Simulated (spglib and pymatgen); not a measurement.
**TaBr5 structure problem**

```cif
data_Br60Ta12
_chemical_formula_sum 'Ta12 Br60'
_space_group_name_H-M_alt 'C2/m'
_space_group_IT_number 12
_space_group_name_Hall '-C 2y'
_cell_length_a 19.96893
_cell_length_b 19.06345
_cell_length_c 6.35840
_cell_angle_alpha 90.000
_cell_angle_beta 90.745
_cell_angle_gamma 90.000
loop_
_space_group_symop_operation_xyz
  'x, y, z'
  '-x, -y, -z'
  '-x, y, -z'
  'x, -y, z'
  'x+1/2, y+1/2, z'
  '-x+1/2, -y+1/2, -z'
  '-x+1/2, y+1/2, -z'
  'x+1/2, -y+1/2, z'
loop_
_atom_site_label
_atom_site_type_symbol
_atom_site_symmetry_multiplicity
_atom_site_Wyckoff_symbol
_atom_site_fract_x
_atom_site_fract_y
_atom_site_fract_z
_atom_site_occupancy
Ta1 Ta 4 h 0.50000 0.10960 0.50000 1
Ta2 Ta 8 j 0.33310 0.39040 0.02080 1
Br1 Br 4 i 0.11570 0.00000 0.19760 1
Br2 Br 8 j 0.11190 0.18990 0.21610 1
Br3 Br 8 j 0.06670 0.09830 0.74810 1
Br4 Br 8 j 0.27800 0.31000 0.25690 1
Br5 Br 4 i 0.21770 0.00000 0.75940 1
Br6 Br 8 j 0.09990 0.40180 0.27600 1
Br7 Br 8 j 0.26680 0.09790 0.21110 1
Br8 Br 8 j 0.44490 0.19020 0.26000 1
Br9 Br 4 i 0.44910 0.00000 0.27680 1
```

Q: With the formal charges Ta +5, Br -1, give the electrostatic site potentials and the Ewald energy per formula unit.

A: Ewald energy -108.88 eV per TaBr5 (-10506 kJ/mol). Potentials: Ta (4h) -32.69 V, Ta (8j) -32.58 V, Br (4i at 0.116, 0.000, 0.198) 14.53 V, Br (8j at 0.112, 0.190, 0.216) 9.85 V, Br (8j at 0.067, 0.098, 0.748) 10.17 V, Br (8j at 0.278, 0.310, 0.257) 9.87 V, Br (4i at 0.218, 0.000, 0.759) 14.47 V, Br (8j at 0.100, 0.402, 0.276) 10.22 V, Br (8j at 0.267, 0.098, 0.211) 10.25 V, Br (8j at 0.445, 0.190, 0.260) 9.91 V, Br (4i at 0.449, 0.000, 0.277) 14.50 V (zero of potential: the cell average). This is the point-charge term alone, without repulsion, polarisation or covalency.

Coordinates from mp-1203015 of the Materials Project (computed, not measured). Worked out with spglib and pymatgen to 0.01 Å.
